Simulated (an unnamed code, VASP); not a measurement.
# Cross-check of TiTeS (1T-TiSTe monolayer) between VASP and the unnamed code

Wanted: the spread between two codes on one cell, functional and k mesh. Of the first pair: The structure shown is the start of the unnamed-code relaxation below; VASP solves that cell, so the two are compared at the walk's first step.

Main program and level: unnamed code; plane waves, with VASP 6.6.1 beside it; PBE with D3(BJ).

## 1. Set-up

The cell holds 3 atoms: 1 Te, 1 Ti and 1 S. Its edges and angles: a = 3.580 Å, b = 3.580 Å, c = 37.772 Å, α = 90.0°, β = 90.0°, γ = 120.0°. Vacuum lies along c.

## 2. The unnamed code: relaxation, PBE with D3(BJ)

The unnamed code runs on its default PAW (the set named soft_2) files.

The two programs are compared at the cell with which this relaxation starts, whose forces are those of its first step.

Input file input.yaml:

```yaml
crystal:
  lattice:
    - [3.58, 0.0, 0.0]
    - [-1.79, 3.1003709455, 0.0]
    - [0.0, 0.0, 37.7717493305]
  atoms:
    - { symbol: Te, position: [0.6666666667, 0.3333333333, 0.4553667835] }
    - { symbol: Ti, position: [0.0, 0.0, 0.5069313104] }
    - { symbol: S, position: [0.3333333333, 0.6666666667, 0.5446332165] }
  periodic: [true, true, false]
kpoints:
  mp_grid: { grid: [12, 12, 1] }
hamiltonian:
  xc: pbe
  dispersion: d3bj
scf:
  occupations: { method: fermi_dirac, width: 0.05 }
  convergence: { dr2_threshold: 1.0e-09 }
relax:
  f_tol: 0.004
  max_steps: 90
  cell: {}
output:
  write_potential: true
  write_density: true
  volumetric_format: npy
```

Command:

```
$ dft run input.yaml --threads 2 --pin off --max-ram 3072MiB --backend cpu --events-out ev --progress --plain --runs-dir out
```

Numbers of over 12 decimals in the logs are rounded to 6 here.

Log:

```text
Warning: relax.cell: scf.convergence.dr2_threshold = 1e-9 eV is looser than the 1.67781781514e-10 eV advised for a relaxation that steers and ends on the stress (1e-10 eV for each atom of the cell: 3, times the square of relax.cell.stress_2d_tol = 0.05 N/m over 13.4 Å (the atoms' height at the walk's start and 5 Å past either face), 3.739e-2 GPa, over a crystal's default 0.05). What an SCF threshold leaves in a stress goes as its square root, and in the free energy as the threshold itself, and one threshold admits the most on a small cell: [figures from the program's tests cut] Set scf.convergence.dr2_threshold to 1.67781781514e-10 eV or tighter. [rest of the remark cut]
Engine: dft, x86_64-unknown-linux-gnu
Pseudopotentials: kind: paw
Pseudopotential: Te, paw, valence charge 16, recommended cutoff 420 eV (normal), Te.paw
Pseudopotential: Ti, paw, valence charge 12, recommended cutoff 420 eV (normal), Ti.paw
Pseudopotential: S, paw, valence charge 6, recommended cutoff 420 eV (normal), S.paw
Functional definition: PBE
  parameter kappa = 0.804
  parameter beta = 0.066725
  exchange = pbe_x(kappa = kappa, mu = beta*pi^2/3)
  correlation = pbe_c(beta = beta)
Crystal: 3 atoms, lattice volume = 419.241 Å³
Basis set: ecut = 420 eV, 8077 PW (Γ), exchange–correlation on 48×48×512 points (8 copies of the dense FFT grid, shifted against one another)
Bands: 21, of which v1, the nominal top of the filled ones, is band 17 counted from 1 (16 counted from 0)
Symmetry: 6 space group operations
Space group: P3m1 (ITA 156), of the structure as read, at distance tolerance 7.5e-5 Å
k-points: 19 of 144 (time reversal used)
Non-local potential: Te, projectors of the file, l = 0: 2, l = 1: 2, l = 2: 2, l = 3: 2
Non-local potential: Ti, projectors of the file, l = 0: 3, l = 1: 2, l = 2: 3, l = 3: 1
Non-local potential: S, projectors of the file, l = 0: 2, l = 1: 2, l = 2: 2
PAW form: soft (Blöchl's): semilocal exchange-correlation on the pseudo side does not see the compensation charge
PAW one-centre angular grid: Te, 590 points (default); XC on 64 Gauss nodes
PAW one-centre angular grid: Ti, 590 points (default); XC on 64 Gauss nodes
PAW one-centre angular grid: S, 110 points (default); XC on 64 Gauss nodes
Initial density: superposition of atomic densities (neutral atoms: chi_scale 0, normalization atom), corrected by the library's trained network
Initial wavefunctions: pseudopotential atomic-orbital guess
Functional: x = pbe(κ = 0.804, μ = 0.219515), c = pbe(β = 0.066725)
SCF iter   1: F=—  HF=-10385.547537 eV  |F-HF|=—  |Δ(HF+E_count)|=         —  Δρ=2.62e-3  dr2=4.96e-1  ethr=1.77e-3  ⟨swp⟩=13.8  Hψ=3002  notcnv=0
preconditioner: auto → LDOS  [metal: Δε(μ)=0.094 eV  Ē_g=6.225 eV  σ=0.050 eV  W_gap=0.43  n_scr=20 (ndim 8)  ℏωp=7.3 eV  f_vac=0.801  D(μ)=1.10/eV (n_scr^D=8)  β→1.0]
SCF iter   2: F=—  HF=-10385.719429 eV  |F-HF|=—  |Δ(HF+E_count)|=   1.72e-1  Δρ=8.79e-3  dr2=3.12e0  ethr=1.46e-3  ⟨swp⟩=4.0  Hψ=839  notcnv=0  recentre
SCF iter   3: F=—  HF=-10385.515097 eV  |F-HF|=—  |Δ(HF+E_count)|=   2.04e-1  Δρ=1.08e-3  dr2=4.21e-2  ethr=1.46e-3  ⟨swp⟩=3.4  Hψ=756  notcnv=0
SCF iter   4: F=—  HF=-10385.512146 eV  |F-HF|=—  |Δ(HF+E_count)|=   2.95e-3  Δρ=2.83e-4  dr2=5.94e-4  ethr=1.24e-4  ⟨swp⟩=2.1  Hψ=738  notcnv=0
SCF iter   5: F=—  HF=-10385.512332 eV  |F-HF|=—  |Δ(HF+E_count)|=   1.87e-4  Δρ=9.55e-5  dr2=1.23e-4  ethr=1.75e-6  ⟨swp⟩=3.8  Hψ=908  notcnv=0
SCF iter   6: F=—  HF=-10385.512348 eV  |F-HF|=—  |Δ(HF+E_count)|=   1.59e-5  Δρ=3.85e-5  dr2=9.80e-6  ethr=3.62e-7  ⟨swp⟩=2.8  Hψ=683  notcnv=0
SCF iter   7: F=—  HF=-10385.512354 eV  |F-HF|=—  |Δ(HF+E_count)|=   6.15e-6  Δρ=1.03e-5  dr2=7.72e-7  ethr=2.88e-8  ⟨swp⟩=2.6  Hψ=677  notcnv=0
SCF iter   8: F=—  HF=-10385.512414 eV  |F-HF|=—  |Δ(HF+E_count)|=   5.92e-5  Δρ=2.39e-6  dr2=1.98e-8  ethr=2.27e-9  ⟨swp⟩=3.2  Hψ=739  notcnv=0
SCF iter   9: F=—  HF=-10385.512414 eV  |F-HF|=—  |Δ(HF+E_count)|=   7.34e-8  Δρ=7.85e-7  dr2=2.97e-9  ethr=5.81e-11  ⟨swp⟩=4.1  Hψ=1030  notcnv=0
SCF iter  10: F=-10385.512414 eV  HF=-10385.512414 eV  |F-HF|=6.88e-9  |Δ(HF+E_count)|=   1.56e-8  Δρ=2.43e-7  dr2=3.06e-10  ethr=2.94e-12  ⟨swp⟩=11.3  Hψ=2818  notcnv=0
SCF 1 converged in 10 iterations: F = -10385.512414 eV  dr2 = 3.06e-10
  greatest PAW one-centre occupation: 0.999 electrons in one spin orbital (limit 2), on the Ti atom at site 1 (counted from 0), in its partial waves of l = 0
[...]
Crystal: 3 atoms, lattice volume = 408.586 Å³
[...]
preconditioner: auto → LDOS  [metal: Δε(μ)=0.071 eV  Ē_g=6.640 eV  σ=0.050 eV  W_gap=0.32  n_scr=20 (ndim 8)  ℏωp=7.3 eV  f_vac=0.806  D(μ)=1.39/eV (n_scr^D=8)  β→1.0]
[...]
SCF iter   4: F=—  HF=-10385.712446 eV  |F-HF|=—  |Δ(HF+E_count)|=   1.03e-5  Δρ=6.48e-6  dr2=4.02e-7  ethr=1.81e-8  ⟨swp⟩=3.6  Hψ=689  notcnv=0
SCF iter   5: F=—  HF=-10385.712496 eV  |F-HF|=—  |Δ(HF+E_count)|=   5.05e-5  Δρ=1.66e-6  dr2=1.14e-8  ethr=1.18e-9  ⟨swp⟩=3.5  Hψ=736  notcnv=0
SCF iter   6: F=—  HF=-10385.712496 eV  |F-HF|=—  |Δ(HF+E_count)|=   1.55e-7  Δρ=5.14e-7  dr2=1.51e-9  ethr=2.94e-12  ⟨swp⟩=13.2  Hψ=3390  notcnv=0
SCF iter   7: F=-10385.712496 eV  HF=-10385.712496 eV  |F-HF|=2.30e-9  |Δ(HF+E_count)|=   1.64e-8  Δρ=1.80e-7  dr2=1.89e-10  ethr=2.94e-12  ⟨swp⟩=10.4  Hψ=2652  notcnv=0
SCF 5 converged in 7 iterations: F = -10385.712496 eV  dr2 = 1.89e-10
relax step   5: F+E_penalty+E_count = -10385.71249644 eV  Δ(F+E_penalty+E_count) = -1.075e-4 eV  max|allowed force component| = 3.799e-3 eV/Å  Δτ_max = 0.0031 Å  P = +0.025 N/m  Ω = 408.586 Å³  energy of the carried Pulay correction = +1.795e-4 eV  fix = [c, alpha, beta]  reactions: c +0.000 N/m  (7 SCF iters, accepted)
Initial wavefunctions: pseudopotential atomic-orbital guess (no wavefunctions were taken with the density)
iter 1 solved again at ethr=1.09e-6 eV; its pass at ethr=3.10e-3 eV (dr2=3.71e-4 eV) is discarded
SCF iter   1: F=—  HF=-10385.712254 eV  |F-HF|=—  |Δ(HF+E_count)|=         —  Δρ=9.15e-6  dr2=4.86e-8  ethr=1.09e-6  ⟨swp⟩=5.4  Hψ=4666  notcnv=0
eigensolver tolerance schedule: the retry pair's looser diagonalisation over-reported the residual by 7634.80 of it (diagonalisation noise at an unbounded share of the residual, at the tolerance the schedule requests for it); recorded, not acted on — ethr = c·dr2/N_el stays at c = 1.0e-1
preconditioner: auto → LDOS  [metal: Δε(μ)=0.070 eV  Ē_g=6.641 eV  σ=0.050 eV  W_gap=0.32  n_scr=20 (ndim 8)  ℏωp=7.3 eV  f_vac=0.806  D(μ)=1.38/eV (n_scr^D=8)  β→1.0]
SCF iter   2: F=—  HF=-10385.712295 eV  |F-HF|=—  |Δ(HF+E_count)|=   4.08e-5  Δρ=2.32e-6  dr2=2.90e-8  ethr=1.43e-10  ⟨swp⟩=5.2  Hψ=1358  notcnv=0
SCF iter   3: F=—  HF=-10385.712295 eV  |F-HF|=—  |Δ(HF+E_count)|=   8.44e-9  Δρ=1.15e-6  dr2=4.67e-8  ethr=8.52e-11  ⟨swp⟩=2.9  Hψ=794  notcnv=0
SCF iter   4: F=—  HF=-10385.712295 eV  |F-HF|=—  |Δ(HF+E_count)|=   4.54e-9  Δρ=6.17e-7  dr2=1.46e-9  ethr=8.52e-11  ⟨swp⟩=2.8  Hψ=557  notcnv=0
SCF iter   5: F=-10385.712295 eV  HF=-10385.712295 eV  |F-HF|=2.46e-9  |Δ(HF+E_count)|=   5.89e-9  Δρ=1.56e-7  dr2=1.03e-10  ethr=2.94e-12  ⟨swp⟩=16.0  Hψ=3535  notcnv=0
SCF 6 converged in 5 iterations: F = -10385.712295 eV  dr2 = 1.03e-10
relax step   6: F+E_penalty+E_count = -10385.71229515 eV  Δ(F+E_penalty+E_count) = +2.013e-4 eV  max|allowed force component| = 3.845e-3 eV/Å  Δτ_max = 0.0000 Å  P = +0.027 N/m  Ω = 408.586 Å³  fix = [c, alpha, beta]  reactions: c +0.000 N/m  stress off target by 2.71e-2 N/m on what of the cell is left free  SCF on the basis re-selected at this cell (its energy is not comparable with the rows above)  (5 SCF iters)
basis re-selected at this cell: Δ(F+E_penalty+E_count) = +2.013e-4 eV, ΔP = +0.002 N/m vs the last step (what re-selecting the basis moved, of the pressure what is left beyond the Pulay correction that the steps carried, after the strain that the cell walked since its last selection, with what the two solves' SCF thresholds leave and, on support functions, any second-order correction that the steps lacked; it is no m [...]
WARN: The output density's exchange-correlation potential varies sharply where the density is thin. Do not read a vacuum level from v_tot or v_xc, or from such a field of the output density. On a cell that repeats whose density bears no net charge and no dipole along the vacuum's axis use v_es (v_loc + v_h of the components); under efield.dipole_correction with no amplitude use v_es + v_field, which holds any externa [...]
SCF converged after 5 iterations
Free energy (F): -10385.712295 eV
Harris-Foulkes:  -10385.712295 eV  (|F-HF|=2.46e-9)
Internal energy: -10385.701172 eV  (E = F + TS)
E sigma→0 (E₀):  -10385.706734 eV
Entropy (-TS):   -0.011123 eV (-3.708 meV/atom)
Fermi energy:    -4.854017 eV
--- Per-component energies (eV) ---
  E_band       = -934.637601
  E_kinetic    = 560.335376
  E_local      = -78649.827788  (includes V_loc(G=0)·N_el)
  E_nonlocal   = -274.399215
  E_hartree    = 39149.482529
  E_xc         = -319.734164
  E_vxc        = -314.627160  (∫ρ·V_xc dr)
  E_paw        = -6309.866498  (= ΣΔE_a)
  E_vpaw       = -555.083725  (= ΣTr[D̂ρ^β])
  E_aug_tail   = -0.000057  (compensation charges beyond the density's cutoff)
  E_ewald      = 35459.263459
  E_disp       = -0.954816  (pairwise vdW)
  E_smearing   = -0.011123  (= −TS)
  E_closure    = -0.000000  (closes the sum)
  Σ components = -10385.712295   (vs F -10385.712295, Δ=0.00e0)
--- Forces (eV/Å), atoms counted from 1 ---
  atom   1  Te    -0.00000000     0.00000000    -0.00062716
  atom   2  Ti     0.00000000    -0.00000000    -0.00321751
  atom   3  S      0.00000000    -0.00000000     0.00384516
  max |Σ_I F_I| component: 4.84e-7 eV/Å
--- 2D stress c σ (N/m, compression-positive) ---
        0.027092       0.000000      -0.000000
        0.000000       0.027092       0.000000
       -0.000000       0.000000       0.000000
  P = ½ c Tr σ = 0.0271 N/m
--- Band table (eV; the first three rows and the last of 19) ---
  k-point 0: bands = [... 13 lower, -7.8773, -7.0810, -4.5911, -4.5911, -3.8381, -3.7967, -3.7967, -1.3355]
  k-point 1: bands = [... 13 lower, -7.8652, -6.8876, -4.9967, -4.7954, -4.2282, -3.6365, -3.4773, -1.7857]
  k-point 2: bands = [... 13 lower, -7.8413, -6.6845, -6.0688, -5.1310, -4.4120, -3.4704, -3.4547, -2.2889]
  k-point 18: bands = [... 13 lower, -9.1175, -8.0937, -7.5024, -7.1920, -3.9304, -3.8526, -3.7898, -2.4953]
  the weakly bound empty levels are not read free of the cell's end (no_gap_told)
--- Relaxed structure (5 steps of the walk, 5 accepted, 1 SCFs on fresh bases) ---
  F+E_penalty+E_count = -10385.71229515 eV   max|allowed force component| = 3.845e-3 eV/Å   (the final SCF, on the basis selected at the relaxed cell)
  cell:  # Å, volume = 408.5862 Å³
    - [3.534215, -3.3887535533487537e-18, 0]
    - [-1.767108, 3.060720, 0]
    - [0, 0, 37.7717493305]
  atoms:
    - { symbol: Te, position: [0.666667, 0.333333, 0.457657] }
    - { symbol: Ti, position: [9.750439807969711e-19, 0, 0.508180] }
    - { symbol: S, position: [0.333333, 0.666667, 0.541095] }
```

Elapsed: 33 s, on 2 threads of Intel Xeon Platinum 8559C (Emerald Rapids), shared host; peak memory 0.71 GiB.

## 3. VASP: single point, PBE with D3(BJ), start cell, pair 1

The same cell, functional, mesh and smearing now go to VASP, with its own data sets.

Lines of VASP's logs that name or quote its potential files are left out.

Input file INCAR:

```
SYSTEM = TiTeS
PREC = Accurate
ENCUT = 400
EDIFF = 1E-06
NELM = 120
ISMEAR = -1
SIGMA = 0.05
LREAL = .FALSE.
ALGO = Normal
GGA = PE
IVDW = 12
NBANDS = 18
LASPH = .TRUE.
LORBIT = 11
LWAVE = .FALSE.
LCHARG = .FALSE.
ISIF = 2
LDIPOL = .TRUE.
IDIPOL = 3
DIPOL = 0.5 0.5 0.502
LVHAR = .TRUE.
GGA_COMPAT = .FALSE.
NELMDL = -8
```

Input file POSCAR:

```
TiTeS
1.0
    3.5800000000      0.0000000000      0.0000000000
   -1.7900000000      3.1003710000      0.0000000000
    0.0000000000      0.0000000000     37.7717490000
Te Ti S
1 1 1
Direct
    0.6666666667      0.3333333333      0.4553667875
    0.0000000000      0.0000000000      0.5069313047
    0.3333333333      0.6666666667      0.5446332125
```

Input file KPOINTS:

```
Automatic mesh
0
Gamma
12 12 1
0 0 0
```

The projector-augmented-wave data sets are Te, Ti_sv and S (PBE family, release 64).

Command:

```
$ mpirun -np 1 vasp_std
```

Log:

```text
[banner, memory and clock lines left out]
running    1 mpi-ranks, on    1 nodes
 distrk:  each k-point on    1 cores,    1 groups
 distr:  one band on    1 cores,    1 groups

 POSCAR found type information on POSCAR TeTiS
 POSCAR found :  3 types and       3 ions
 LDA part: xc-table for (Slater+PW92), standard interpolation
 POSCAR, INCAR and KPOINTS ok, starting setup
 FFT: planning ... GRIDC
 FFT: planning ... GRID_SOFT
 FFT: planning ... GRID
 WAVECAR not read
 entering main loop
       N       E                     dE             d eps       ncg     rms          rms(c)
DAV:   1     0.148348789262E+03    0.14835E+03   -0.90602E+03   860   0.773E+02
DAV:   2     0.162932749032E+01   -0.14672E+03   -0.14210E+03   930   0.215E+02
DAV:   3    -0.202132547017E+02   -0.21843E+02   -0.21770E+02  1278   0.748E+01
DAV:   4    -0.211238149735E+02   -0.91056E+00   -0.90745E+00   964   0.157E+01
DAV:   5    -0.211959177491E+02   -0.72103E-01   -0.72065E-01  1094   0.354E+00
DAV:   6    -0.211967145722E+02   -0.79682E-03   -0.79673E-03   992   0.450E-01
DAV:   7    -0.211967361952E+02   -0.21623E-04   -0.21623E-04  1080   0.694E-02
DAV:   8    -0.211967364223E+02   -0.22713E-06   -0.22726E-06  1016   0.742E-03    0.128E+01
DAV:   9    -0.204267348367E+02    0.77000E+00   -0.44741E+01   858   0.432E+01    0.147E+01
DAV:  10    -0.185525144440E+02    0.18742E+01   -0.38051E+01   966   0.388E+01    0.663E+00
DAV:  11    -0.180358625762E+02    0.51665E+00   -0.22404E+00   778   0.103E+01    0.257E+00
DAV:  12    -0.180782745796E+02   -0.42412E-01   -0.11812E+00   958   0.697E+00    0.254E+00
DAV:  13    -0.180019324567E+02    0.76342E-01   -0.68527E-01   806   0.586E+00    0.862E-01
DAV:  14    -0.180005275999E+02    0.14049E-02   -0.57026E-02   776   0.184E+00    0.488E-01
[...]
DAV:  24    -0.179984396201E+02   -0.18404E-04   -0.30196E-07   592   0.351E-03    0.448E-03
DAV:  25    -0.179984743357E+02   -0.34716E-04   -0.18841E-06   668   0.867E-03    0.299E-03
DAV:  26    -0.179984824407E+02   -0.81050E-05   -0.62136E-07   632   0.465E-03    0.345E-03
DAV:  27    -0.179984888563E+02   -0.64157E-05   -0.24059E-07   570   0.334E-03    0.325E-03
DAV:  28    -0.179984944391E+02   -0.55827E-05   -0.31150E-07   598   0.339E-03    0.150E-03
DAV:  29    -0.179984964197E+02   -0.19806E-05   -0.86107E-08   496   0.146E-03    0.591E-04
DAV:  30    -0.179984976044E+02   -0.11848E-05   -0.19446E-08   450   0.605E-04    0.313E-04
DAV:  31    -0.179984980481E+02   -0.44370E-06   -0.76859E-09   424   0.403E-04
   1 F= -.18907605E+02 E0= -.18902223E+02  d E =-.107656E-01
```

(Continued in part 2 of 2.)

[Lines on the potential files, build, host, timing and source positions are cut from VASP's logs without a mark.]

[Logs are printed without paths, hosts, clocks, repeated set-up lines and the standing remarks that a program may print on its own settings, such as how far it seeks lower states.]

[Hosts, paths, dates, database ids (printed as entryN), source tags and the programs' standing remarks are cut or masked in the printed files.]

[VASP runs that did not converge can be left out without a line of their own.]
